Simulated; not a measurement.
Reaction: C2H4O2 (SMILES CC(=O)O) + H+ → C2H5O2+ (SMILES CC(O)=[OH+]) (other sites are not all compared here)
Each species at its own B3LYP-D3(BJ)/def2-TZVP minimum, one conformer.

Total energies in hartree. Radicals and triplets start from unrestricted determinants; spin-orbit coupling is neglected. Correlated methods leave the cores frozen. No relativity.

```csv
species,HF/cc-pVTZ,CCSD(T)/cc-pVTZ,HF/cc-pVQZ,CCSD(T)/cc-pVQZ,CCSD(T)/cc-pVDZ,CCSDT(Q)/cc-pVDZ
1: C2H4O2 (SMILES CC(=O)O),-227.90250,-228.75241,-227.91968,-228.82409,-228.51669,-228.51919
2: C2H5O2+ (SMILES CC(O)=[OH+]),-228.22558,-229.06721,-228.24218,-229.13632,-228.83525,-228.83758
```

Work out the proton affinity (electronic), positive where energy is released in kcal/mol: take Hartree-Fock from cc-pVQZ, extrapolate the CCSD(T) correlation energy as X^-3 (X = 3, 4), and add CCSDT(Q) - CCSD(T) in cc-pVDZ. 1 hartree = 627.51 kcal/mol.


Species 1: correlation (64·(-0.90441) - 27·(-0.84991))/37 = -0.94418; step -0.00250; E1 = -227.91968 + (-0.94418) + (-0.00250) = -228.86636
H+ has no electrons: E = 0
Species 2: correlation (64·(-0.89414) - 27·(-0.84163))/37 = -0.93246; step -0.00233; E2 = -228.24218 + (-0.93246) + (-0.00233) = -229.17697
+1·E1 -1·E2 = 0.31061 hartree = 194.9 kcal/mol.
